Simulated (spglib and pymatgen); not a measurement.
# NaDyO₂ structure problem

```
NaDyO2
1.0
   -2.29239     2.29239     5.12575
    2.29239    -2.29239     5.12575
    2.29239     2.29239    -5.12575
Na Dy O
2 2 4
Direct
  0.00000   0.00000   0.00000
  0.75000   0.25000   0.50000
  0.50000   0.50000   0.00000
  0.25000   0.75000   0.50000
  0.47228   0.97228   0.50000
  0.72228   0.72228   0.00000
  0.27772   0.27772   0.00000
  0.02772   0.52772   0.50000
```

Q: Compute the reciprocal basis b1, b2, b3 (a_i·b_j = 2π δ_ij).

A: rows in 1/Å:
```
0.0000  1.3704  0.6129
1.3704  0.0000  0.6129
1.3704  1.3704  0.0000
```

Zone volume 2.302 Å⁻³.

Q: How many irreducible k-points remain of a Γ-centred 10×10×10 mesh, with time reversal?

A: 102 of 1000.

Structure: Materials Project mp-755883, relaxed with DFT. Worked out with spglib and pymatgen to 0.01 Å.
